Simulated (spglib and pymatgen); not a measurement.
**Eu₃(GaNi)₄: a form to analyse**

The cell below is in an arbitrary setting: basis, origin, orientation and order of atoms are not standard.

```cif
data_Eu3Ga4Ni4
_chemical_formula_sum 'Eu3 Ga4 Ni4'
_space_group_name_H-M_alt 'P 1'
_space_group_IT_number 1
_cell_length_a 6.42537
_cell_length_b 7.41937
_cell_length_c 12.30365
_cell_angle_alpha 107.548
_cell_angle_beta 29.496
_cell_angle_gamma 125.264
loop_
_space_group_symop_operation_xyz
  'x, y, z'
loop_
_atom_site_label
_atom_site_type_symbol
_atom_site_fract_x
_atom_site_fract_y
_atom_site_fract_z
_atom_site_occupancy
Eu1 Eu 0.40779 0.50921 0.50383 1
Eu2 Eu 0.90779 0.50921 0.00383 1
Eu3 Eu 0.90779 0.00921 0.00383 1
Ga1 Ga 0.01665 0.61807 0.50383 1
Ga2 Ga 0.62551 0.00921 0.89497 1
Ga3 Ga 0.19007 0.40035 0.11269 1
Ga4 Ga 0.79893 0.00921 0.50383 1
Ni1 Ni 0.65059 0.25201 0.50383 1
Ni2 Ni 0.89339 0.00921 0.26103 1
Ni3 Ni 0.16499 0.00921 0.50383 1
Ni4 Ni 0.92219 0.76641 0.74663 1
```

### Question
Find the space group, the conventional cell and the occupied Wyckoff positions.

### Answer
Cubic, point group -43m, Pearson symbol cI22; the primitive cell holds 11 atoms. Sites, in one of the equivalent choices of origin:

Space group I-43m (No. 217); a = b = c = 7.4194 Å, α = β = γ = 90.00°

| atom | site | symmetry | x | y | z |
|---|---|---|---|---|---|
| Eu | 6b | -42.m | 0.0000 | 0.0000 | 0.5000 |
| Ga | 8c | .3m | 0.1956 | 0.1956 | 0.1956 |
| Ni | 8c | .3m | 0.3786 | 0.3786 | 0.3786 |

Coordinates from mp-636287 of the Materials Project (computed, not measured). (spglib and pymatgen; tolerance 0.01 Å.)
